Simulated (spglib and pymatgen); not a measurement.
Space group Ima2 (No. 46); a = 23.1691 Å, b = 5.5184 Å, c = 5.4150 Å, α = β = γ = 90.00°

| atom | site | symmetry | x | y | z |
|---|---|---|---|---|---|
| Sr | 8c | 1 | 0.6512 | 0.0153 | 0.4978 |
| Dy | 4a | ..2 | 0.0000 | 0.0000 | 0.5003 |
| Ga | 4b | m.. | 0.2500 | 0.4317 | 0.4589 |
| Cu | 8c | 1 | 0.0715 | 0.0006 | 0.0004 |
| O | 8c | 1 | 0.0611 | 0.7489 | 0.2497 |
| O | 8c | 1 | 0.6762 | 0.0446 | 0.0235 |
| O | 8c | 1 | 0.0649 | 0.2505 | 0.2503 |
| O | 4b | m.. | 0.2500 | 0.3834 | 0.1070 |

Primitive lattice vectors (Å):
```
-11.5846    2.7592    2.7075
 11.5846   -2.7592    2.7075
 11.5846    2.7592   -2.7075
```

Task: Give the reciprocal lattice vectors (with 2π) and the volume of the Brillouin zone.

Result: rows in 1/Å:
```
0.0000  1.1386  1.1603
0.2712  0.0000  1.1603
0.2712  1.1386  0.0000
```

Zone volume 0.7166 Å⁻³.

Task: Reduce the Γ-centred 11×11×11 Monkhorst–Pack mesh by symmetry and time reversal: how many points are left?

Result: 216 of 1331.

Coordinates from mp-653925 of the Materials Project (computed, not measured). Worked out with spglib and pymatgen to 0.01 Å.
